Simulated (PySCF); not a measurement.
Gas-phase reaction: H3SiOH + 6 FO → SiOF2 + 2 O3 + 4 HF

Method: PySCF energies plus ideal-gas RRHO corrections (1 bar). † marks an energy on the PBE0/def2-TZVP geometry and frequencies; other levels use their own. 6-31G* has spherical d functions here. Open shells (unrestricted): FO (multiplicity 2); the rest are closed-shell singlets. Spin-orbit splitting is ignored; it lowers the true energy and changes the entropy of FO. B3LYP is the form with VWN-RPA correlation. H3SiOH, SiOF2: computed as isolated molecules; such fragments, hydroxides, amides, oligomers or adducts are transient or little studied in the gas. Strong static correlation: O3.

r2SCAN/def2-TZVP† gives ΔH°(298 K) = -1904 kJ.

What do B3LYP/6-31G*, PBE/def2-TZVP†, PBE0/def2-SVP† give?

B3LYP/6-31G*: -1639 kJ; PBE/def2-TZVP†: -1943 kJ; PBE0/def2-SVP†: -1751 kJ. For scale, ΔH°(298 K) is -1904 kJ at this level, -1892 kJ at ωB97M-V/def2-TZVP†, and runs from -2354 to -1108 kJ over the 20 levels computed.
